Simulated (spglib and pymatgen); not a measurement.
## Er(AlFe)₆: a form to analyse

Input:

```yaml
crystal:
  lattice:
    - [-2.47804, 4.27749, 4.29556]
    - [2.47804, -4.27749, 4.29556]
    - [2.47804, 4.27749, -4.29556]
  atoms:
    - { symbol: Er, position: [0.00000, 0.00000, 0.00000] }
    - { symbol: Al, position: [0.34669, 0.34669, 0.00000] }
    - { symbol: Al, position: [0.65331, 0.65331, 0.00000] }
    - { symbol: Al, position: [0.66256, 0.00000, 0.66256] }
    - { symbol: Al, position: [0.33744, 0.00000, 0.33744] }
    - { symbol: Al, position: [0.80594, 0.30594, 0.50000] }
    - { symbol: Al, position: [0.19406, 0.69406, 0.50000] }
    - { symbol: Fe, position: [0.50000, 0.00000, 0.00000] }
    - { symbol: Fe, position: [0.00000, 0.50000, 0.00000] }
    - { symbol: Fe, position: [0.50000, 0.50000, 0.50000] }
    - { symbol: Fe, position: [0.00000, 0.00000, 0.50000] }
    - { symbol: Fe, position: [0.23913, 0.50000, 0.73913] }
    - { symbol: Fe, position: [0.76087, 0.50000, 0.26087] }
```

Q: Determine the space group and list the independent atoms.

A: Orthorhombic, point group mmm, Pearson symbol oI26; the primitive cell holds 13 atoms. Sites, in one of the equivalent choices of origin:

Space group Immm (No. 71); a = 4.956 Å, b = 8.555 Å, c = 8.591 Å, α = β = γ = 90.00°

```
atom  site  symmetry       x       y       z
----  ----  --------  ------  ------  ------
Er      2a       mmm  0.0000  0.0000  0.0000
Al      4i       mm2  0.0000  0.0000  0.3467
Al      4g       m2m  0.0000  0.3374  0.0000
Al      4j       mm2  0.5000  0.0000  0.1941
Fe      8k        -1  0.2500  0.2500  0.2500
Fe      4h       m2m  0.5000  0.2391  0.0000
```

Structure: Materials Project mp-1225092, relaxed with DFT. Worked out with spglib and pymatgen to 0.01 Å.
